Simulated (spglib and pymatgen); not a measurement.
This cell was written in a non-standard basis with a shifted origin.

```yaml
crystal:
  lattice:
    - [1.81621, 2.54104, -1.76068]
    - [5.08631, -4.95760, -9.20958]
    - [-6.37423, 4.52199, -7.35050]
  atoms:
    - { symbol: Lu, position: [0.92571, 0.27213, 0.18352] }
    - { symbol: Lu, position: [0.15651, 0.77213, 0.95272] }
    - { symbol: Lu, position: [0.13091, 0.55423, 0.69622] }
    - { symbol: Lu, position: [0.04271, 0.38593, 0.45272] }
    - { symbol: Lu, position: [0.38711, 0.05423, 0.44002] }
    - { symbol: Lu, position: [0.83751, 0.10383, 0.94002] }
    - { symbol: Lu, position: [0.58131, 0.60383, 0.19622] }
    - { symbol: Lu, position: [0.81191, 0.88593, 0.68352] }
    - { symbol: O, position: [0.21351, 0.09963, 0.06822] }
    - { symbol: O, position: [0.58481, 0.48153, 0.81502] }
    - { symbol: O, position: [0.13291, 0.93493, 0.81352] }
    - { symbol: O, position: [0.41261, 0.37673, 0.59202] }
    - { symbol: O, position: [0.55581, 0.28133, 0.04422] }
    - { symbol: O, position: [0.62371, 0.43493, 0.32272] }
    - { symbol: O, position: [0.34471, 0.22313, 0.31352] }
    - { symbol: O, position: [0.10951, 0.71573, 0.55612] }
    - { symbol: O, position: [0.85891, 0.94233, 0.08012] }
    - { symbol: O, position: [0.75471, 0.05843, 0.56822] }
    - { symbol: O, position: [0.38361, 0.17653, 0.82122] }
    - { symbol: O, position: [0.21371, 0.59963, 0.06802] }
    - { symbol: O, position: [0.83551, 0.72313, 0.82272] }
    - { symbol: O, position: [0.88981, 0.67653, 0.31502] }
    - { symbol: O, position: [0.75491, 0.55843, 0.56802] }
    - { symbol: O, position: [0.88291, 0.44233, 0.05612] }
    - { symbol: O, position: [0.50801, 0.78133, 0.09202] }
    - { symbol: O, position: [0.07861, 0.98153, 0.32122] }
    - { symbol: O, position: [0.08551, 0.21573, 0.58012] }
    - { symbol: O, position: [0.46041, 0.87673, 0.54422] }
    - { symbol: Ti, position: [0.51851, 0.21323, 0.64962] }
    - { symbol: Ti, position: [0.28691, 0.94483, 0.14962] }
    - { symbol: Ti, position: [0.44991, 0.44483, 0.98662] }
    - { symbol: Ti, position: [0.68151, 0.71323, 0.48662] }
```

Q: What is the symmetry of this crystal? Give space group, standard cell and sites.

A: Orthorhombic, point group mmm, Pearson symbol oP32; the primitive cell holds 32 atoms. Sites, in one of the equivalent choices of origin:

Space group Pnma (No. 62); a = 10.1120 Å, b = 3.5854 Å, c = 11.0639 Å, α = 90.00°, β = 90.00°, γ = 90.00°

| atom | site | symmetry | x | y | z |
|---|---|---|---|---|---|
| Lu | 4c | .m. | 0.1219 | 0.2500 | 0.7252 |
| Lu | 4c | .m. | 0.1346 | 0.2500 | 0.0569 |
| Ti | 4c | .m. | 0.1685 | 0.2500 | 0.3842 |
| O | 4c | .m. | 0.0046 | 0.7500 | 0.1059 |
| O | 4c | .m. | 0.4969 | 0.2500 | 0.1525 |
| O | 4c | .m. | 0.2261 | 0.2500 | 0.5477 |
| O | 4c | .m. | 0.2380 | 0.7500 | 0.3867 |
| O | 4c | .m. | 0.2499 | 0.2500 | 0.2294 |

Structure: Materials Project mp-771031, relaxed with DFT. Worked out with spglib and pymatgen to 0.01 Å.
